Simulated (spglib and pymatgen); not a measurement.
Film: K(AsIr)2, I4/mmm (No. 139), a = b = 4.0295 Å, c = 13.3889 Å, α = β = γ = 90.00°.

Substrate: GaAs, F-43m (No. 216), a = b = c = 5.7502 Å, α = β = γ = 90.00°; face (110).

Problem. How well do low-index faces of K(AsIr)2 match GaAs (110)? Give a small common cell within about 3 % in length and 1 % in angle.

Solution. This is not unique; one that fits is lattice matching after Zur and McGill, cells up to 250 Å², about 3 % in length and 1 % in angle, strain as put on the film; geometry alone, chemistry at the interface ignored.

```csv
film face,film meshes,substrate meshes,area (Å²),side 1 (Å),side 2 (Å),angle (°),strain 1 (%),strain 2 (%)
(001),7,5,116.9,4.07,28.75,90.0,+0.9,+1.9
(100),3,7,163.7,4.07,40.25,90.0,+0.9,+0.2
(110),6,10,233.8,5.75,40.66,90.0,+0.9,+1.2
(101),4,5,116.9,4.07,28.75,90.0,+0.9,+2.8
```

GaAs: Coordinates from mp-2534 of the Materials Project (computed, not measured).

Coordinates from mp-1206406 of the Materials Project (computed, not measured). By spglib and pymatgen, symprec 0.01 Å.
